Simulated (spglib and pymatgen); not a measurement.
# DyGa3 in P6₃/mmc

Space group P6₃/mmc (No. 194); a = b = 6.1882 Å, c = 22.7902 Å, α = β = 90.00°, γ = 120.00°

```
atom  site  symmetry       x       y       z
----  ----  --------  ------  ------  ------
Dy      2b      -6m2  0.0000  0.0000  0.2500
Dy      4f       3m.  0.3333  0.6667  0.1496
Dy      4f       3m.  0.6667  0.3333  0.0419
Ga      6h       mm2  0.5215  0.0431  0.2500
Ga     12k       .m.  0.3484  0.1742  0.1488
Ga     12k       .m.  0.1422  0.2843  0.0523
```

**Question.** Do the factor-group analysis of the Γ-point phonons.

**Answer.** Point group 6/mmm, 40 atoms in the primitive cell, 120 modes. Γ = 7A1g + 3A2g + 8B1g + 2B2g + 9E1g + 11E2g + 2A1u + 8A2u + 3B1u + 7B2u + 11E1u + 9E2u. Acoustic: A2u + E1u. IR active: 7A2u + 10E1u. Raman active: 7A1g + 9E1g + 11E2g. Silent: 3A2g + 8B1g + 2B2g + 2A1u + 3B1u + 7B2u + 9E2u. (Labels as in phonopy's character tables, standard setting.)

Coordinates from mp-1201237 of the Materials Project (computed, not measured). Analysis: spglib and pymatgen, 0.01 Å.
